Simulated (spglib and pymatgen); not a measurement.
TiCuNi2: orthorhombic, a = 4.2304 Å, b = 5.1798 Å, c = 4.4245 Å, α = 90.00°, β = 90.00°, γ = 90.00°.

**Question.** Give the spacings of the planes (-1 -1 3) and (001) and the angle between them.

**Answer.** d(-1 -1 3) = 1.345 Å, d(001) = 4.424 Å, angle between normals 24.2°; both lie in the zone [-1 1 0].

**Question.** Compute d for (112) and (-2 3 0) and their interplanar angle.

**Answer.** d(112) = 1.833 Å, d(-2 3 0) = 1.338 Å, angle between normals 90.0°; both lie in the zone [-6 -4 5].

**Question.** Give the spacings of the planes (2 -2 1) and (2 -1 1) and the angle between them.

**Answer.** d(2 -2 1) = 1.536 Å, d(2 -1 1) = 1.791 Å, angle between normals 16.2°; both lie in the zone [-1 0 2].

The structure is the DFT-relaxed one (GGA, GGA+U or r2SCAN) of Materials Project entry mp-1079193. (spglib and pymatgen; tolerance 0.01 Å.)
